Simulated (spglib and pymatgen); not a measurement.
**PrCu3Pd2: a form to analyse**

```cif
data_Cu6Pd4Pr2
_chemical_formula_sum 'Pr2 Cu6 Pd4'
_space_group_name_H-M_alt 'Imm2'
_space_group_IT_number 44
_space_group_name_Hall 'I 2 -2'
_cell_length_a 5.03586
_cell_length_b 5.48345
_cell_length_c 7.28138
_cell_angle_alpha 90.000
_cell_angle_beta 90.000
_cell_angle_gamma 90.000
loop_
_atom_site_label
_atom_site_type_symbol
_atom_site_symmetry_multiplicity
_atom_site_Wyckoff_symbol
_atom_site_fract_x
_atom_site_fract_y
_atom_site_fract_z
_atom_site_occupancy
Pr1 Pr 2 a 0.00000 0.00000 0.00246 1
Cu1 Cu 4 c 0.24871 0.50000 0.12012 1
Cu2 Cu 2 b 0.50000 0.00000 0.25781 1
Pd1 Pd 4 d 0.00000 0.24804 0.37475 1
```

Task: Compute the powder pattern for Mo Kα radiation (λ = 0.71073 Å).

Result: Simulated powder pattern, Mo Kα, λ = 0.71073 Å (kinematic, ideal powder, no thermal factors, no anomalous dispersion; the 30 strongest lines at most, above 1 %, up to 2θ = 45°):

| 2θ (°) | d (Å) | I/Imax (%) | hkl |
|---|---|---|---|
| 9.84 | 4.142 | 13 | (101) |
| 11.00 | 3.709 | 6.3 | (110) |
| 11.20 | 3.641 | 7.9 | (002) |
| 15.72 | 2.598 | 45 | (112) |
| 16.23 | 2.518 | 20 | (200) |
| 17.88 | 2.286 | 100 | (121) |
| 18.43 | 2.219 | 29 | (013) |
| 18.68 | 2.190 | 42 | (022) |
| 18.71 | 2.186 | 43 | (103) |
| 18.74 | 2.183 | 53 | (211) |
| 19.76 | 2.071 | 36 | (202) |
| 26.44 | 1.554 | 10 | (132) |
| 27.10 | 1.517 | 9.2 | (024) |
| 28.00 | 1.469 | 8.6 | (312) |
| 28.17 | 1.460 | 7.9 | (033) |
| 28.38 | 1.450 | 16 | (231) |
| 29.25 | 1.407 | 6.7 | (015) |
| 29.31 | 1.405 | 23 | (321) |
| 29.43 | 1.399 | 12 | (105) |
| 29.83 | 1.381 | 11 | (303) |
| 30.05 | 1.371 | 12 | (040) |
| 31.75 | 1.299 | 40 | (224) |
| 32.79 | 1.259 | 9.1 | (400) |
| 35.63 | 1.161 | 12 | (143) |
| 36.22 | 1.143 | 11 | (242) |
| 37.87 | 1.095 | 6.5 | (413)+(044) |
| 38.00 | 1.091 | 8.9 | (422) |
| 42.56 | 0.979 | 6.7 | (145) |
| 42.85 | 0.973 | 6.3 | (343) |
| 43.70 | 0.955 | 5.7 | (127) |

Structure: Materials Project mp-1219819, relaxed with DFT. (spglib and pymatgen; tolerance 0.01 Å.)
